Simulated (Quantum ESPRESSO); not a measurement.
```
CELL_PARAMETERS angstrom
      0.00000     5.30104     5.30104
      5.30104     0.00000     5.30104
      5.30104     5.30104     0.00000
ATOMIC_POSITIONS crystal
  Cs 0.75000 0.75000 0.75000
  Cs 0.25000 0.25000 0.25000
  Li 0.50000 0.50000 0.50000
  Tl 0.00000 0.00000 0.00000
  Cl 0.75092 0.24908 0.24908
  Cl 0.24908 0.75092 0.75092
  Cl 0.24908 0.75092 0.24908
  Cl 0.75092 0.24908 0.75092
  Cl 0.24908 0.24908 0.75092
  Cl 0.75092 0.75092 0.24908
```
The cell comes from the Materials Project (a computed structure). It is Cs2LiTlCl6 in Fm-3m; whether this form has been observed was not checked. Stability against distortions was not tested.

A lattice sum over point charges, one formal value an element (Cs +1, Li +1, Tl +3, Cl -1), with no Sternheimer factor, costs far less than a self-consistent run. Taken along the main axis of each site's self-consistent tensor, it gives:

| site | V along that axis, point charges (a.u.) |
|---|---|
| Cl (atoms 5, 6, 7, 8, 9, 10) | 0.043 |

### Question
How do the values of a PBE PAW density (pw.x of a modified build of Quantum ESPRESSO, JTH datasets) with the all-electron reconstruction of Petrilli and co-workers compare?

### Answer
```tsv
site	Vzz, PAW (a.u.)	PAW over point charges
Cl	1.589	37
```
  Cores are frozen. Against all-electron runs on small test molecules, this scheme's |Vzz| missed by −3 to −9 % on Cl.
